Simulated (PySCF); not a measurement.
Gas-phase reaction: 2 N2 + 3 SiH4 ⇌ trisilylamine + 3 NH

Method: PySCF energies plus ideal-gas RRHO corrections (1 bar). † marks an energy on the PBE0/def2-TZVP geometry and frequencies. CCSD(T) freezes the core. Open shells (unrestricted): NH (multiplicity 3); the rest are closed-shell singlets. B3LYP is the form with VWN-RPA correlation. CCSD(T) isn't extrapolated to the basis-set limit. The harmonic model lacks anharmonicity and excited electronic states, which grow with temperature; levels with a mode under 35 cm⁻¹ are left out. Internal rotation in trisilylamine is treated as a harmonic vibration of one conformer, which makes the entropy rough.

ΔH° and ΔS° at 298 K: B3LYP/def2-TZVP† 901 kJ, -87 J/K; CCSD(T)/def2-SVP† 923 kJ, -87 J/K; HF/def2-TZVP† 506 kJ, -87 J/K; M06-2X/def2-TZVP† 871 kJ, -87 J/K.

Task: With the heat capacities included, give log10 K (1 bar) at 500, 600, 1200, 1400, 1800 K from B3LYP/def2-TZVP†, CCSD(T)/def2-SVP†, HF/def2-TZVP†, M06-2X/def2-TZVP†.

Result: 
```tsv
T (K)	B3LYP/def2-TZVP†	CCSD(T)/def2-SVP†	HF/def2-TZVP†	M06-2X/def2-TZVP†
500	-98.5	-100.8	-57.3	-95.4
600	-82.7	-84.6	-48.3	-80.1
1200	-42.8	-43.7	-25.6	-41.5
1400	-37.0	-37.8	-22.3	-35.9
1800	-29.3	-29.9	-17.8	-28.4
```
